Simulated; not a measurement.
Space group P4/nmm, origin choice 1 (No. 129); a = 3.959 Å, b = 3.959 Å, c = 7.757 Å, α = 90.00°, β = 90.00°, γ = 90.00°

```csv
atom,site,symmetry,x,y,z
Zr,2a,-4m2,0.0000,0.0000,0.0000
Zr,2c,4mm,0.5000,0.0000,0.3626
Ge,2c,4mm,0.0000,0.5000,0.2752
```

Question: Which lines does a powder of this crystal give with neutron radiation (λ = 1.5401 Å)?

Answer: Simulated powder pattern, neutron, λ = 1.5401 Å (kinematic, ideal powder, no thermal factors, coherent scattering alone; the 30 strongest lines at most, above 1 %, up to 2θ = 90°):

```
2θ (°)  I/Imax (%)    hkl
------  ----------  -----
25.23          6.3  (101)
31.93           19  (110)
32.27           12  (102)
34.01           88  (111)
34.65           36  (003)
39.66          100  (112)
41.67           43  (103)
45.78           76  (200)
46.79          3.5  (004)
52.99          3.3  (211)
57.12          8.6  (212)
57.77           11  (114)
58.67           58  (203)
63.62           43  (213)
64.43           27  (105)
66.75           42  (220)
67.54          7.9  (204)
69.15           17  (115)
72.16          2.1  (214)
75.91          9.4  (310)
76.10          2.9  (302)
77.07           48  (311)
77.45           40  (223)
77.59           23  (106)
78.19          2.3  (205)
80.53           68  (312)
81.85           16  (303)
82.00          9.8  (116)
82.59           39  (215)
85.44          6.0  (224)
```

The structure was relaxed: PBE, not spin-polarised, no dispersion term. This is a model phase: the elements were set into a structure type, and it need not exist. (spglib and pymatgen; tolerance 0.01 Å.)
